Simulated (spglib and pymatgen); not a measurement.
```cif
data_Cd2Hg8Se10
_chemical_formula_sum 'Cd2 Hg8 Se10'
_space_group_name_H-M_alt 'I-4m2'
_space_group_IT_number 119
_space_group_name_Hall 'I -4 -2'
_cell_length_a 4.43035
_cell_length_b 4.43035
_cell_length_c 31.29810
_cell_angle_alpha 90.000
_cell_angle_beta 90.000
_cell_angle_gamma 90.000
loop_
_atom_site_label
_atom_site_type_symbol
_atom_site_symmetry_multiplicity
_atom_site_Wyckoff_symbol
_atom_site_fract_x
_atom_site_fract_y
_atom_site_fract_z
_atom_site_occupancy
Cd1 Cd 2 b 0.00000 0.00000 0.50000 1
Hg1 Hg 4 e 0.00000 0.00000 0.09989 1
Hg2 Hg 4 e 0.00000 0.00000 0.30003 1
Se1 Se 2 d 0.50000 0.00000 0.25000 1
Se2 Se 4 f 0.00000 0.50000 0.15000 1
Se3 Se 4 f 0.50000 0.00000 0.04930 1
```

Q: Which lines does a powder of this crystal give with Cu Kα1 radiation (λ = 1.54056 Å)?

A: Simulated powder pattern, Cu Kα1, λ = 1.54056 Å (kinematic, ideal powder, no thermal factors, no anomalous dispersion; the 30 strongest lines at most, above 1 %, up to 2θ = 90°):

```csv
2θ (°),d (Å),I/Imax (%),hkl
5.64,15.649,3.6,(002)
20.23,4.387,1.1,(101)
24.60,3.616,100,(105)
28.47,3.133,9.2,(110)
28.49,3.130,4.6,(0 0 10)
40.70,2.215,23,(200)
40.72,2.214,46,(1 1 10)
48.13,1.889,33,(215)
48.17,1.888,17,(1 0 15)
50.43,1.808,4.1,(2 0 10)
58.91,1.566,7.9,(220)
58.97,1.565,3.9,(0 0 20)
64.81,1.437,6.9,(305)
64.84,1.437,14,(2 1 15)
66.71,1.401,1.8,(310)
66.72,1.401,1.8,(2 2 10)
66.76,1.400,1.8,(1 1 20)
74.08,1.279,16,(3 1 10)
74.12,1.278,8.1,(2 0 20)
79.41,1.206,7.9,(325)
79.44,1.205,3.9,(3 0 15)
79.49,1.205,3.9,(1 0 25)
88.13,1.108,2.7,(400)
88.18,1.107,5.4,(2 2 20)
```

Structure: Materials Project mp-1226731, relaxed with DFT. (spglib and pymatgen; tolerance 0.01 Å.)
